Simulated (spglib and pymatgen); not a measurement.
Space group Pnma (No. 62); a = 7.1614 Å, b = 9.0309 Å, c = 6.2351 Å, α = β = γ = 90.00°

```json
[
 {"atom": "Lu", "site": "8d", "symmetry": "1", "x": "0.1767", "y": "0.0622", "z": "0.1710"},
 {"atom": "Lu", "site": "4c", "symmetry": ".m.", "x": "0.0350", "y": "0.2500", "z": "0.6323"},
 {"atom": "Ir", "site": "4c", "symmetry": ".m.", "x": "0.3825", "y": "0.2500", "z": "0.4545"}
]
```

Q: Generate every atomic position in the conventional cell.

A: 16 atoms, in fractional coordinates:

```csv
atom,x,y,z
Lu,0.1767,0.0622,0.1710
Lu,0.1767,0.4378,0.1710
Lu,0.3233,0.5622,0.6710
Lu,0.3233,0.9378,0.6710
Lu,0.6767,0.0622,0.3290
Lu,0.6767,0.4378,0.3290
Lu,0.8233,0.5622,0.8290
Lu,0.8233,0.9378,0.8290
Lu,0.0350,0.2500,0.6323
Lu,0.4650,0.7500,0.1323
Lu,0.5350,0.2500,0.8677
Lu,0.9650,0.7500,0.3677
Ir,0.1175,0.7500,0.9545
Ir,0.3825,0.2500,0.4545
Ir,0.6175,0.7500,0.5455
Ir,0.8825,0.2500,0.0455
```

Structure: Materials Project mp-1189562, relaxed with DFT. (spglib and pymatgen; tolerance 0.01 Å.)
